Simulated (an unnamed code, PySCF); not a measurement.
Species: C₂N₂, charge 0, singlet. C2N2 (SMILES N#CC#N).
B3LYP-D3(BJ)/def2-TZVP minimum from the unnamed code:
```xyz
4

N      0.0000     0.0000    -1.8403
C      0.0000     0.0000    -0.6880
C      0.0000     0.0000     0.6880
N      0.0000     0.0000     1.8403
```

Total energies in hartree (unnamed code). UHF or UKS for unpaired electrons; spin-orbit terms are left out. Correlated methods leave the cores frozen. No relativity. The restricted determinant of C2N2 (N#CC#N, singlet) is unstable towards broken spin symmetry in at least one set run.

```csv
species,HF/cc-pVTZ,CCSD(T)/cc-pVTZ,HF/cc-pVQZ,CCSD(T)/cc-pVQZ,CCSDT(Q)/cc-pVTZ
1: C2N2 (SMILES N#CC#N),-184.64968,-185.35355,-184.66152,-185.40400,-185.35662
2: N (quartet),-54.40069,-54.51471,-54.40372,-54.52482,-54.51507
3: C (triplet),-37.69157,-37.78076,-37.69331,-37.78654,-37.78126
```

**Question.** Work out the enthalpy of formation at 298 K (by atomisation, with ideal-gas terms from PySCF's Hessian at B3LYP-D3(BJ)/def2-TZVP and the atoms' measured values of the G2/97 table; no spin-orbit terms) in kcal/mol: take Hartree-Fock from cc-pVQZ, extrapolate the CCSD(T) correlation energy as X^-3 (X = 3, 4), and add CCSDT(Q) - CCSD(T) in cc-pVTZ. The further terms named in the bracket sum to +0.91741 hartree. 1 hartree = 627.51 kcal/mol.

**Answer.** 
Species 1: correlation (64·(-0.74248) - 27·(-0.70387))/37 = -0.77065; step -0.00307; E1 = -184.66152 + (-0.77065) + (-0.00307) = -185.43524
Species 2: correlation (64·(-0.12110) - 27·(-0.11402))/37 = -0.12627; step -0.00036; E2 = -54.40372 + (-0.12627) + (-0.00036) = -54.53035
Species 3: correlation (64·(-0.09323) - 27·(-0.08919))/37 = -0.09618; step -0.00050; E3 = -37.69331 + (-0.09618) + (-0.00050) = -37.78999
+1·E1 -2·E2 -2·E3 +0.91741 = 0.12285 hartree = 77.1 kcal/mol. Measured: 74.1 kcal/mol, 310.1 kJ/mol (Active Thermochemical Tables 1.112 (ions: stationary electron), as tabulated in the package chemicals); atomic spin-orbit terms, which the calculations lack, would raise the computed values. The composite differs from it by +3.0 kcal/mol; core, relativistic and spin-orbit terms are not in it. So large a gap may also come from another state or conformer, or from a fault of the table, which was not checked at its source.
